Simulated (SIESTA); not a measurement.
Troubleshooting SIESTA: a failed run on MoTe2 (P1, 6 atoms in the cell). The aim is a self-consistent single point with DFT, GGA PBE, numerical atomic orbitals TZP, PseudoDojo PBE standard norm-conserving potentials (rewritten from UPF to PSML).

Input as run:

```
# files in the folder: Te.psml Mo.psml (PseudoDojo PBE standard)
SystemName  MoTe2
SystemLabel siesta

NumberOfAtoms                6
NumberOfSpecies              2
%block ChemicalSpeciesLabel
  1 52 Te
  2 42 Mo
%endblock ChemicalSpeciesLabel
LatticeConstant              1.0 Ang
%block LatticeVectors
     1.760000000   -3.048409000    0.000000000
     1.760000000    3.048409000    0.000000000
     0.000000000    0.000000000   13.960000000
%endblock LatticeVectors
AtomicCoordinatesFormat      Ang
%block AtomicCoordinatesAndAtomicSpecies
     1.774472480    0.990236034   12.276814880  1
     1.780245280   -0.999771458    5.253580760  1
     1.731588320   -1.001826085    1.671277240  1
     1.775002240    1.000567092    8.699118160  1
     1.752340480    1.003853277    3.493154960  2
     1.746349440   -0.993055813   10.486067960  2
%endblock AtomicCoordinatesAndAtomicSpecies

XC.functional                GGA
XC.authors                   PBE
PAO.BasisSize                TZP
PAO.EnergyShift              0.01 Ry
MeshCutoff                   400
%block kgrid.MonkhorstPack
    5   0   0  0.0
    0   5   0  0.0
    0   0   1  0.0
%endblock kgrid.MonkhorstPack
OccupationFunction           MP
OccupationMPOrder            0
ElectronicTemperature        0.01 eV

MaxSCFIterations             150
SCF.Mixer.Method             Broyden
SCF.Mixer.Weight             0.2
SCF.Mixer.History            6
SCF.DM.Tolerance             1.0E-05
Diag.ParallelOverK           true
WriteForces                  true
Charge.Mulliken              end
```

Log, with long lists cut:

```
reinit: Reading from file input.fdf

reinit: System Name: MoTe2
reinit: System Label: siesta

coor:   Atomic-coordinates input format  =     Cartesian coordinates
coor:                                          (in Angstroms)

siesta: Atomic coordinates (Bohr) and species
siesta:      3.35327   1.87127  23.19982  1        1
siesta:      3.36418  -1.88929   9.92783  1        2
siesta:      3.27223  -1.89318   3.15826  1        3
siesta:      3.35427   1.89080  16.43895  1        4
siesta:      3.31144   1.89701   6.60111  2        5
siesta:      3.30012  -1.87660  19.81580  2        6

siesta: System type = bulk

initatomlists: Number of atoms, orbitals, and projectors:      6   138   168

siesta: ******************** Simulation parameters ****************************
redata: Spin configuration                          = none
redata: Time-Reversal Symmetry                      = T
redata: Number of Atomic Species                    =        2
ERROR

FDF module: fdf_physical:  no unit specified for MeshCutoff

     File: fdf.F90
     Line:  2144
Note: The following floating-point exceptions are signalling: IEEE_INVALID_FLAG IEEE_OVERFLOW_FLAG
STOP Stopping Program
```

Question: Read the log: what does the program object to, and what is the fix?

Answer: The fault is an energy without its unit. The key takes a value and a unit. To fix it, add the unit. The program stopped before any SCF iteration.

An input that runs soundly differs in these lines (not the only fix; some lines may just follow from the change or write a value another way):
```diff
-MeshCutoff                   400
+MeshCutoff                   400 Ry
```

With that input, the run converged in 18 iterations: free energy E − TS -15225.6086 eV; top of the valence band (on the code's own zero) -3.63 eV; gap on the k-point mesh 0.72 eV; pressure 4.47 GPa; largest force (vector length) 1.124 eV/Å (DFT, GGA PBE, numerical atomic orbitals TZP, PseudoDojo PBE standard norm-conserving potentials (rewritten from UPF to PSML)).

On the sound input: the starting cell has typed, rounded lattice constants, without a prior relaxation at this level. Its atoms were displaced at random from the sites of space group no. 194. Spin-orbit coupling is off. Values carry the incompleteness of an atom-centred basis. With a pressure of about 4 GPa the cell is away from its equilibrium volume at this level. Forces in this geometry exceed 1 eV/Å.
